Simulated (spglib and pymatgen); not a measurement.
Space group Cmcm (No. 63); a = 3.7460 Å, b = 10.9440 Å, c = 4.6412 Å, α = 90.00°, β = 90.00°, γ = 90.00°

```csv
atom,site,symmetry,x,y,z
Y,4c,m2m,0.0000,0.1384,0.7500
Au,4c,m2m,0.0000,0.5871,0.2500
```

Task: List the spots of the zero-order Laue zone for the beam along [010].

Result: one of each Friedel pair, out to 0.86 1/Å (kinematic intensities, thin crystal, no double diffraction; above 0.5 % of the strongest):

```csv
hkl,g (1/Å),d (Å),I (%)
002,0.431,2.321,100
200,0.534,1.873,70
202,0.686,1.457,43
2 0 -2,0.686,1.457,43
004,0.862,1.160,26
```

The structure is the DFT-relaxed one (GGA, GGA+U or r2SCAN) of Materials Project entry mp-1066254. Analysis: spglib and pymatgen, 0.01 Å.
